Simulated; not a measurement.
The band gap in a series of structures.

Cell A: ZnCu2SnS4 (I-4), 64 atoms in the cell, the relaxed perfect crystal repeated, atoms not moved again; spin state with r2SCAN: run without spin, k-point mesh 2×2×2 on the run's own vectors.

Cell B: a supercell of 64 sites of ZnCu2SnS4 (I-4) with Zn on a Cu site (4 S at 2.32–2.36 Å); Cu on a Zn site (4 S at 2.28–2.32 Å); the closest two of these centres are 3.8 Å apart; spin state with r2SCAN: run without spin, k-point mesh 2×2×2.
```xyz
64
Lattice="10.8268 0.0000 0.0000 0.0000 10.8268 0.0000 0.0000 0.0000 10.8236" Properties=species:S:1:pos:R:3 pbc="T T T"
Zn    -0.0264     2.6826     2.6632
Cu    -0.0030     0.0080     0.0004
Cu     2.7069    -0.0013     2.7073
Sn     2.7392     2.7470     0.0310
S      1.3215     1.2798     1.3887
S      4.0332     1.3975     3.9653
S      4.1328     4.1227     1.4295
S      1.4018     4.0419     3.9958
Zn     2.7355    -0.0174     8.1593
Zn     2.7365     2.6863     5.3916
Cu    -0.0156     2.7207     8.1292
Sn    -0.0257    -0.0249     5.3718
S      4.0480     4.0196     6.8150
S      1.2755     4.0976     9.4230
S      1.3731     1.4031     6.8266
S      4.1372     1.3198     9.4387
Zn    -0.0007     8.1156     2.6924
Cu    -0.0039     5.4043    -0.0042
Cu     2.7346     5.4125     2.6792
Sn     2.7080     8.1164     0.0094
S      1.3062     6.6813     1.3954
S      3.9878     6.8091     4.0142
S      4.1047     9.5573     1.3920
S      1.4375     9.4194     4.0079
Zn     2.6874     5.4312     8.1456
Cu     2.7188     8.1201     5.4109
Cu    -0.0023     8.1224     8.1235
Sn    -0.0312     5.4378     5.4450
S      4.0155     9.3888     6.8219
S      1.2739     9.5137     9.4344
S      1.3999     6.8548     6.8109
S      4.1396     6.7249     9.4321
Cu     5.4317     2.7231     2.6820
Cu     5.4342     0.0153     0.0109
Cu     8.1065     0.0147     2.6839
Sn     8.0843     2.6704     0.0272
S      6.6952     1.2882     1.4254
S      9.3818     1.4008     4.0097
S      9.5043     4.1337     1.3868
S      6.8362     3.9794     3.9738
Zn     8.1183     0.0070     8.1263
Cu     8.1030     2.7254     5.3978
Cu     5.4263     2.6939     8.1275
Sn     5.4070    -0.0015     5.4197
S      9.4193     3.9785     6.8152
S      6.6870     4.0991     9.4375
S      6.8120     1.4307     6.8045
S      9.5490     1.3143     9.4250
Zn     5.4130     8.1232     2.6985
Cu     5.3971     5.3996     0.0178
Cu     8.1040     5.4008     2.7139
Sn     8.1172     8.1240     0.0038
S      6.7254     6.6888     1.3970
S      9.3945     6.8077     4.0099
S      9.5177     9.5524     1.3996
S      6.8373     9.4405     4.0150
Zn     8.1097     5.4095     8.1382
Cu     8.1116     8.1198     5.4124
Cu     5.4144     8.1182     8.1262
Sn     5.4871     5.4151     5.3454
S      9.4334     9.3995     6.8096
S      6.6901     9.5162     9.4250
S      6.8069     6.8434     6.8211
S      9.5488     6.7268     9.4287
```

Plane-wave PAW calculations with the program, its default PAW set, cutoff 500 eV. The structures are at rest with r2SCAN, within the held lattices. Neutral cells; Fermi-Dirac smearing of at most 0.05 eV in the solids, energies taken to zero width. No structure search was made; lower ones may exist. The runs are scalar-relativistic, without spin-orbit coupling. No Hubbard U is applied. Values are for these cell sizes. A dispersion term ran beside these levels; it doesn't touch the electrons. Gaps are highest filled to lowest empty Kohn-Sham level on the run's k-point mesh, states of defects and surfaces included; edges off the mesh make the true gap smaller, and under 0.08 eV counts as none; a gap is called direct where the least direct separation is within 0.02 eV of it.

**Question.** Predict the band gap (eV) of each cell with r2SCAN.

**Answer.** 
```
system  r2SCAN
------  ------
A         0.47
B         0.37
```

With r2SCAN the value of A exceeds that of B by 0.1 eV.
